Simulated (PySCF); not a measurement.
Cl2GeH, SMILES [Cl][GeH][Cl] (connectivity only; charge and spin as stated), charge +1, multiplicity 1.

Geometry: r2SCAN-D4/def2-TZVP. The spin state was assumed, not searched. The isomer is the one that the SMILES or the coordinates give; other isomers of the formula were not compared.

These are TDDFT-PBE/def2-SVPD run with PySCF 2.14.0 values and carry that method's errors.

Vertical excitations. Gas-phase values at a fixed geometry. State labels are in the subgroup C2v.

**Question.** List the lowest excited states. (The exact figures need the calculation; the answer reports its results.)

**Answer.** 
```csv
state,symmetry,energy (eV),λ (nm),f,main pairs
S1,A2,4.37,284,0.000,HOMO→LUMO 100 %
S2,B1,4.61,269,0.000,HOMO−1→LUMO 100 %
S3,B2,5.14,241,0.029,"HOMO−2→LUMO 70 %, HOMO→LUMO+1 28 %"
S4,B2,5.65,219,0.077,"HOMO→LUMO+1 70 %, HOMO−2→LUMO 25 %"
S5,A2,5.67,219,0.000,HOMO−2→LUMO+1 100 %
S6,A1,5.77,215,0.012,HOMO−1→LUMO+1 93 %
S7,A1,6.10,203,0.030,HOMO−3→LUMO 89 %
S8,B1,6.54,190,0.015,HOMO−3→LUMO+1 99 %
S9,A2,7.04,176,0.000,HOMO−5→LUMO 100 %
S10,B1,7.07,175,0.002,HOMO−4→LUMO 99 %
T1,A2,4.20,295,0,HOMO→LUMO 100 %
T2,B2,4.32,287,0,HOMO−2→LUMO 100 %
T3,B1,4.40,282,0,HOMO−1→LUMO 100 %
T4,A1,4.88,254,0,HOMO−3→LUMO 99 %
```
Triplets are in the Tamm–Dancoff approximation, which puts them higher than full response would, so one can lie above its singlet here.
